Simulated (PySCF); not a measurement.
Gas-phase reaction: 3 CH3SiH = vinylsilane + 2 SiH3 + C

Computed with PySCF (xtb for GFN2) and rigid-rotor harmonic-oscillator thermochemistry at 1 bar. † marks an energy on the PBE0/def2-TZVP geometry and frequencies; other levels use their own. CCSD(T) freezes the core. 6-31G* has spherical d functions here. Open shells (unrestricted): SiH3 (multiplicity 2), C (multiplicity 3, electronic degeneracy 9); the rest are closed-shell singlets. GFN2 has no spin-polarisation term. Spin-orbit splitting is ignored; it lowers the true energy and changes the entropy of C. B3LYP is the form with VWN-RPA correlation. CH3SiH: computed as isolated molecules; such fragments, hydroxides, amides, oligomers or adducts are transient or little studied in the gas. CCSD(T) isn't extrapolated to the basis-set limit; its ΔH°(298 K) is 531.4 kJ in def2-SVP and 549.7 kJ in def2-TZVPP. The harmonic model lacks anharmonicity and excited electronic states, which grow with temperature; levels with a mode under 35 cm⁻¹ are left out. Internal rotation in CH3SiH, vinylsilane is treated as a harmonic vibration of one conformer, which makes the entropy rough.

ΔH° and ΔS° at 298 K: B3LYP/6-31G* 567 kJ, 100 J/K; CCSD(T)/def2-SVP† 531 kJ, 95 J/K; GFN2-xTB 741 kJ, 114 J/K.

**Question.** With the heat capacities included, give log10 K (1 bar) at 800, 1000, 1200, 1600, 1800 K from B3LYP/6-31G*, CCSD(T)/def2-SVP†, GFN2-xTB.

**Answer.** 
| T (K) | B3LYP/6-31G* | CCSD(T)/def2-SVP† | GFN2-xTB |
|---|---|---|---|
| 800 | -31.6 | -29.6 | -42.0 |
| 1000 | -24.2 | -22.6 | -32.1 |
| 1200 | -19.2 | -17.9 | -25.5 |
| 1600 | -12.9 | -12.0 | -17.3 |
| 1800 | -10.8 | -10.1 | -14.5 |
